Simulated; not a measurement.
Unnamed-code run on the (100) slab of KZnF3 (cut from a parent of space group no. 221; 10 atoms in the cell): self-consistent single point.

Computed with PBE (plane waves, PAW; the unnamed code).

The change in words: vacuum of 7 angstrom (first run: 14 Å). Reference geometry:
```
CELL_PARAMETERS angstrom
      4.06215     0.00000     0.00000
      0.00000     4.06215     0.00000
      0.00000     0.00000    20.09329
ATOMIC_POSITIONS crystal
  K  0.00000 0.00000 0.44946
  Zn 0.50000 0.50000 0.34837
  F  0.00000 0.50000 0.34837
  F  0.50000 0.50000 0.44946
  F  0.50000 0.00000 0.34837
  K  0.00000 0.00000 0.65163
  Zn 0.50000 0.50000 0.55054
  F  0.00000 0.50000 0.55054
  F  0.50000 0.50000 0.65163
  F  0.50000 0.00000 0.55054
```

Reference input (self-consistent single point, DFT, PBE, plane waves, default PAW files): basis.ecutwfc = 420 eV; kpoints.mp_grid.grid = 6 6 1; hamiltonian.xc = pbe; hamiltonian.pseudopotentials = {kind: paw} (the program's default PAW files); scf.occupations.method = fermi_dirac; scf.occupations.width = 0.01 eV. This run's input differs from it in these lines:

Input for the unnamed code:
```diff
@@ -4,14 +4,14 @@
     - [0.000000, 4.062150, 0.000000]
-    - [0.000000, 0.000000, 20.093293]
+    - [0.000000, 0.000000, 13.093291]
   atoms:
-    - { symbol: K, position_ang: [0.000000, 0.000000, 9.031091] }
-    - { symbol: Zn, position_ang: [2.031075, 2.031075, 7.000001] }
-    - { symbol: F, position_ang: [0.000000, 2.031075, 7.000001] }
-    - { symbol: F, position_ang: [2.031075, 2.031075, 9.031091] }
-    - { symbol: F, position_ang: [2.031075, 0.000000, 7.000001] }
-    - { symbol: K, position_ang: [0.000000, 0.000000, 13.093292] }
-    - { symbol: Zn, position_ang: [2.031075, 2.031075, 11.062202] }
-    - { symbol: F, position_ang: [0.000000, 2.031075, 11.062202] }
-    - { symbol: F, position_ang: [2.031075, 2.031075, 13.093292] }
-    - { symbol: F, position_ang: [2.031075, 0.000000, 11.062202] }
+    - { symbol: K, position_ang: [0.000000, 0.000000, 5.531091] }
+    - { symbol: Zn, position_ang: [2.031075, 2.031075, 3.499994] }
+    - { symbol: F, position_ang: [0.000000, 2.031075, 3.499994] }
+    - { symbol: F, position_ang: [2.031075, 2.031075, 5.531091] }
+    - { symbol: F, position_ang: [2.031075, 0.000000, 3.499994] }
+    - { symbol: K, position_ang: [0.000000, 0.000000, 9.593297] }
+    - { symbol: Zn, position_ang: [2.031075, 2.031075, 7.562200] }
+    - { symbol: F, position_ang: [0.000000, 2.031075, 7.562200] }
+    - { symbol: F, position_ang: [2.031075, 2.031075, 9.593297] }
+    - { symbol: F, position_ang: [2.031075, 0.000000, 7.562200] }
 basis:
```

Output, abridged:

```
SCF iter   1: F=—  HF=-14571.788354 eV  |F-HF|=—  |Δ(HF+E_count)|=         —  Δρ=1.44e-3  dr2=9.10e-3  ethr=1.77e-3  ⟨swp⟩=7.4  Hψ=2241  notcnv=0  defer=4
all-band conjugate gradients solve this SCF's bands
preconditioner: auto → Resta (q_TF=auto, 2.331 Å⁻¹)
SCF iter   2: F=—  HF=-14571.787685 eV  |F-HF|=—  |Δ(HF+E_count)|=   6.69e-4  Δρ=6.08e-4  dr2=2.60e-3  ethr=1.08e-5  ⟨swp⟩=3.5  Hψ=1080  notcnv=0  defer=46
   [... lines left out ...]
SCF iter   4: F=—  HF=-14571.787395 eV  |F-HF|=—  |Δ(HF+E_count)|=   7.59e-5  Δρ=1.95e-4  dr2=5.79e-5  ethr=3.20e-7  ⟨swp⟩=2.3  Hψ=917  notcnv=0  defer=46
SCF iter   5: F=—  HF=-14571.787637 eV  |F-HF|=—  |Δ(HF+E_count)|=   2.42e-4  Δρ=6.01e-5  dr2=6.07e-6  ethr=6.89e-8  ⟨swp⟩=2.0  Hψ=847  notcnv=0  defer=46
SCF iter   6: F=—  HF=-14571.787637 eV  |F-HF|=—  |Δ(HF+E_count)|=   2.24e-7  Δρ=3.30e-5  dr2=1.34e-6  ethr=7.22e-9  ⟨swp⟩=2.0  Hψ=912  notcnv=0  defer=46
SCF iter   7: F=-14571.787637 eV  HF=-14571.787637 eV  |F-HF|=1.52e-8  |Δ(HF+E_count)|=   5.01e-7  Δρ=4.86e-6  dr2=4.69e-8  ethr=1.19e-10  ⟨swp⟩=11.2  Hψ=2666  notcnv=0
SCF 1 converged in 7 iterations: F = -14571.787637 eV  dr2 = 4.69e-8
Free energy (F): -14571.787637 eV
Internal energy: -14571.787637 eV  (E = F + TS)
E sigma→0 (E₀):  -14571.787637 eV
Fermi energy:    1.924529 eV
--- Forces (eV/Å), atoms counted from 1 ---
  atom   1  K     -0.00000000     0.00000000    -0.01808381
  atom   2  Zn    -0.00000000     0.00000000     0.49178124
  atom   3  F     -0.00000000     0.00000000    -0.34431301
  atom   4  F      0.00000000     0.00000000    -0.22929804
  atom   5  F     -0.00000000     0.00000000    -0.34431301
  atom   6  K     -0.00000000     0.00000000    -0.18365278
  atom   7  Zn     0.00000000     0.00000000     0.48913391
  atom   8  F     -0.00000000     0.00000000    -0.05838627
  atom   9  F      0.00000000     0.00000000     0.25542004
  atom  10  F      0.00000000     0.00000000    -0.05838627
--- Stress (GPa, compression-positive) ---
       -0.056768       0.000000      -0.000000
        0.000000      -0.056768       0.000000
       -0.000000       0.000000       1.043021
  P = ⅓ Tr σ = 0.3098 GPa (3.098 kbar)
  The stress holds the Pulay correction. Without it, at fixed plane waves, as pw.x and ABINIT print it: P = -0.0629 GPa
```

The run converged in 7 iterations. Against the reference run the free energy hardly moves (within 1 meV/atom), the largest force goes from 0.412 to 0.492 eV/Å and the gap on the mesh goes from 2.951 to 2.739 eV.

The starting cell has typed, rounded lattice constants, without a prior relaxation at this level. The slab is cut from that crystal, and its faces are unrelaxed. Its lattice was rescaled by up to half a per cent. Spin polarisation is off, though cut faces can carry moments; a gap of a slab can lie between surface states. The two faces of this cut differ, and no dipole correction was used.
